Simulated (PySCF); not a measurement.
Gas-phase reaction: 2 C3H6 (propylene) + 3 C4H10 (isobutane) → 6 C3H7 (n-propyl)

Computed with PySCF (xtb for GFN2) and rigid-rotor harmonic-oscillator thermochemistry at 1 bar. Table values come from the NASA 1993 polynomials. † marks an energy on the PBE0/def2-TZVP geometry and frequencies; other levels use their own. MP2 freezes the core. Open shells (unrestricted): C3H7 (n-propyl) (multiplicity 2); the rest are closed-shell singlets. GFN2 has no spin-polarisation term. No R ln 2 is added for the mirror-image form of C3H7 (n-propyl). MP2 isn't extrapolated to the basis-set limit; its ΔH°(298 K) is 987.7 kJ in def2-SVP and 1005.9 kJ in def2-TZVPP. The harmonic model lacks anharmonicity and excited electronic states, which grow with temperature; levels with a mode under 35 cm⁻¹ are left out. Internal rotation in C3H6 (propylene), C4H10 (isobutane), C3H7 (n-propyl) is treated as a harmonic vibration of one conformer, which makes the entropy rough. The table's entry may be an old estimate for C3H7 (n-propyl) (not checked at source). Warning, point group unlike the PBE0 one: C3H7 (n-propyl) (GFN2-xTB).

ΔH° and ΔS° at 298 K: table 969 kJ, 318 J/K; GFN2-xTB 1227 kJ, 360 J/K; MP2/def2-SVP† 988 kJ, 322 J/K; PBE/def2-SVP 924 kJ, 316 J/K; PBE0/def2-TZVP 881 kJ, 322 J/K; ωB97M-V/def2-TZVP† 960 kJ, 322 J/K.

Task: With the heat capacities included, give log10 K at 600, 1000, 1200, 1400, 2500 K for each.

Result: 
| T (K) | table | GFN2-xTB | MP2/def2-SVP† | PBE/def2-SVP | PBE0/def2-TZVP | ωB97M-V/def2-TZVP† |
|---|---|---|---|---|---|---|
| 600 | -67.7 | -87.6 | -68.8 | -63.6 | -59.5 | -66.4 |
| 1000 | -34.0 | -44.4 | -34.0 | -31.0 | -28.4 | -32.6 |
| 1200 | -25.6 | -33.6 | -25.3 | -22.9 | -20.7 | -24.1 |
| 1400 | -19.6 | -25.8 | -19.1 | -17.1 | -15.1 | -18.0 |
| 2500 | -4.1 | -5.5 | -2.7 | -1.8 | -0.5 | -2.2 |
Ten kJ in ΔG° is worth 0.87 decades in K at 600 K and 0.21 at 2500 K. Holding ΔH° and ΔS° at their 298 K values would give -3.6 (table), -6.8 (GFN2-xTB), -3.8 (MP2/def2-SVP†) at 2500 K.
